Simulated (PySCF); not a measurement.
Gas-phase reaction: (CH₃)₂Si + 4 CH₂Cl + SiCl₂ → 2 SiCl₃ + 2 C₃H₇ (i-propyl)

Energies from PySCF (xtb for GFN2), thermal terms from the rigid-rotor harmonic-oscillator model, ideal gas at 1 bar. † marks an energy on the PBE0/def2-TZVP geometry and frequencies; other levels use their own. Open shells (unrestricted): CH₂Cl (multiplicity 2), SiCl₃ (multiplicity 2), C₃H₇ (i-propyl) (multiplicity 2); the rest are closed-shell singlets. GFN2 has no spin-polarisation term. No R ln 2 is added for the mirror-image form of (CH₃)₂Si. (CH₃)₂Si, CH₂Cl: computed as isolated molecules; such fragments, hydroxides, amides, oligomers or adducts are transient or little studied in the gas. The harmonic model lacks anharmonicity and excited electronic states, which grow with temperature; levels with a mode under 35 cm⁻¹ are left out. Internal rotation in (CH₃)₂Si, C₃H₇ (i-propyl) is treated as a harmonic vibration of one conformer, which makes the entropy rough.

```json
[
 {"level": "BLYP/def2-TZVP†", "ΔE electronic, kJ": "-863", "ΔH°(298 K), kJ": "-819", "ΔS°(298 K), J/K": "-337", "ΔG°(1800 K), kJ": "-210"},
 {"level": "GFN2-xTB", "ΔE electronic, kJ": "-955", "ΔH°(298 K), kJ": "-913", "ΔS°(298 K), J/K": "-339", "ΔG°(1800 K), kJ": "-302"},
 {"level": "r2SCAN/def2-TZVP†", "ΔE electronic, kJ": "-981", "ΔH°(298 K), kJ": "-937", "ΔS°(298 K), J/K": "-337", "ΔG°(1800 K), kJ": "-328"},
 {"level": "LDA/def2-TZVP†", "ΔE electronic, kJ": "-1015", "ΔH°(298 K), kJ": "-971", "ΔS°(298 K), J/K": "-337", "ΔG°(1800 K), kJ": "-362"},
 {"level": "ωB97M-V/def2-TZVP†", "ΔE electronic, kJ": "-934", "ΔH°(298 K), kJ": "-890", "ΔS°(298 K), J/K": "-337", "ΔG°(1800 K), kJ": "-281"}
]
```
ΔH° is lowest at LDA/def2-TZVP† and highest at BLYP/def2-TZVP†. No reference value is set beside these.
